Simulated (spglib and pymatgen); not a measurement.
This cell was written in a non-standard basis with a shifted origin.

```
Ce2Zn17
1.0
   -4.47583     7.75236     0.00000
    0.00000     5.16824     8.73119
    0.00000     5.16824    -4.36559
Ce Zn
2 17
Cartesian
 -0.13105   7.07806   6.57367
 -0.13105   1.90982   2.09789
 -0.13105   4.49394   4.33578
 -3.30276  11.92098   6.51858
 -2.32994  10.97677   4.16251
 -1.99864   9.66218   6.51858
 -3.30276  12.57161   2.15298
 -2.73930   7.07806   2.15298
 -2.40800  10.93171   0.14346
 -1.43517   9.33686   2.15298
 -0.13105   4.44887  -0.20308
 -0.13105   9.70725   4.50905
 -2.40800   8.39265  -0.20308
 -0.13105   7.07806   0.85522
 -2.32994  13.51583   4.50905
 -2.36897   5.78600  -0.02982
 -0.13105   7.07806   3.45074
 -1.43517   4.81925   2.15298
 -2.36897   8.37012   4.33578
```

Problem. Find the space group, the conventional cell and the occupied Wyckoff positions.

Solution. Trigonal, point group -3m, Pearson symbol hR19; the primitive cell holds 19 atoms. Sites, in one of the equivalent choices of origin:

Space group R-3m, hexagonal axes (No. 166); a = 8.952 Å, b = 8.952 Å, c = 13.097 Å, α = 90.00°, β = 90.00°, γ = 120.00°

```
atom  site  symmetry       x       y       z
----  ----  --------  ------  ------  ------
Ce      6c        3m  0.0000  0.0000  0.3375
Zn      6c        3m  0.0000  0.0000  0.0991
Zn      9d      .2/m  0.5000  0.5000  0.5000
Zn     18f        .2  0.0000  0.2914  0.0000
Zn     18h        .m  0.0058  0.5029  0.1534
```

Structure: Materials Project mp-542458, relaxed with DFT. Analysis: spglib and pymatgen, 0.01 Å.
